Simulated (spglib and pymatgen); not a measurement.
**Ce$_{2}$FeRu$_{3}$ in R-3m**

Space group R-3m, hexagonal axes (No. 166); a = 5.613 Å, b = 5.613 Å, c = 11.545 Å, α = 90.00°, β = 90.00°, γ = 120.00°

```tsv
atom	site	symmetry	x	y	z
Ce	6c	3m	0.0000	0.0000	0.3661
Fe	3a	-3m	0.0000	0.0000	0.0000
Ru	9d	.2/m	0.5000	0.5000	0.5000
```

**Question.** List all atoms of the conventional cell.

**Answer.** 18 atoms, in fractional coordinates:

```
atom       x       y       z
----  ------  ------  ------
Ce    0.0000  0.0000  0.3661
Ce    0.0000  0.0000  0.6339
Ce    0.3333  0.6667  0.0328
Ce    0.3333  0.6667  0.3006
Ce    0.6667  0.3333  0.6994
Ce    0.6667  0.3333  0.9672
Fe    0.0000  0.0000  0.0000
Fe    0.3333  0.6667  0.6667
Fe    0.6667  0.3333  0.3333
Ru    0.0000  0.5000  0.5000
Ru    0.1667  0.3333  0.8333
Ru    0.1667  0.8333  0.8333
Ru    0.3333  0.1667  0.1667
Ru    0.5000  0.0000  0.5000
Ru    0.5000  0.5000  0.5000
Ru    0.6667  0.8333  0.8333
Ru    0.8333  0.1667  0.1667
Ru    0.8333  0.6667  0.1667
```

The structure is the DFT-relaxed one (GGA, GGA+U or r2SCAN) of Materials Project entry mp-1226857. Analysis: spglib and pymatgen, 0.01 Å.
